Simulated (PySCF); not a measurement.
Gas-phase reaction: 5 SiH + 3 C₂H₆ ⇌ 3 vinylsilane + Si₂H₅

Method: PySCF energies plus ideal-gas RRHO corrections (1 bar). † marks an energy on the PBE0/def2-TZVP geometry and frequencies; other levels use their own. CCSD(T) freezes the core. 6-31G* has spherical d functions here. Open shells (unrestricted): SiH (multiplicity 2, electronic degeneracy 4), Si₂H₅ (multiplicity 2); the rest are closed-shell singlets. Spin-orbit splitting is ignored; it lowers the true energy and changes the entropy of SiH. B3LYP is the form with VWN-RPA correlation. Si₂H₅: computed as isolated molecules; such fragments, hydroxides, amides, oligomers or adducts are transient or little studied in the gas. CCSD(T) isn't extrapolated to the basis-set limit; its ΔH°(298 K) is -977.6 kJ in def2-SVP and -1059.1 kJ in def2-TZVPP. The harmonic model lacks anharmonicity and excited electronic states, which grow with temperature; levels with a mode under 35 cm⁻¹ are left out. Internal rotation in C₂H₆, vinylsilane, Si₂H₅ is treated as a harmonic vibration of one conformer, which makes the entropy rough.

ΔH° and ΔS° at 298 K: B3LYP/6-31G* -968 kJ, -526 J/K; BLYP/def2-TZVP† -1012 kJ, -524 J/K; CCSD(T)/def2-SVP† -978 kJ, -524 J/K.

Problem. With the heat capacities included, give log10 K (1 bar) at 1000, 1200, 1400, 1600, 1800 K from B3LYP/6-31G*, BLYP/def2-TZVP†, CCSD(T)/def2-SVP†.

Solution. 
```tsv
T (K)	B3LYP/6-31G*	BLYP/def2-TZVP†	CCSD(T)/def2-SVP†
1000	24.2	26.6	24.8
1200	16.2	18.2	16.7
1400	10.5	12.3	11.0
1600	6.3	7.9	6.8
1800	3.1	4.5	3.5
```
